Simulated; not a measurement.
Ta (bcc), cell Ta54, with the crystal as the starting point [in the run: it stayed crystalline; mean temperature 1651 K (target 1640 K)]; MD at a mean temperature of 1651 K and a mean pressure of -0.6 GPa, 5.3 ps sampled (in preparation the cell's shape was held), k-points: one point, (1/4, 1/4, 1/4), no spin polarisation or spin-orbit coupling.

Prepared at the same level. The single k-point off the zone centre breaks the cell's symmetry and adds a spurious shear stress. The cell wasn't fully relaxed to the target pressure: the run's mean is -0.6 GPa. On the run's last frame a denser k-mesh moved the forces by 0.070 eV/Å rms, the static pressure by 0.23 GPa and the free energy by 3 meV/atom, which is about how far such values are converged. Warnings of the run: stress scf threshold loose, symmetry auto disabled.

Question: What is the computed first peak of g(r); coordination of Ta (bonds up to Ta-Ta 4.06 Å); density; volume per atom; Ta-Ta-Ta angle (PBE)?

Answer: 
first peak of g(r): 2.90 Å, height 3.4
coordination of Ta (bonds up to Ta-Ta 4.06 Å): 14.00 (14-fold 99 %)
density: 15.78 g/cm³
volume per atom: 19.0 Å³
Ta-Ta-Ta angle: mean 96°, spread 35°, most frequent near 56°
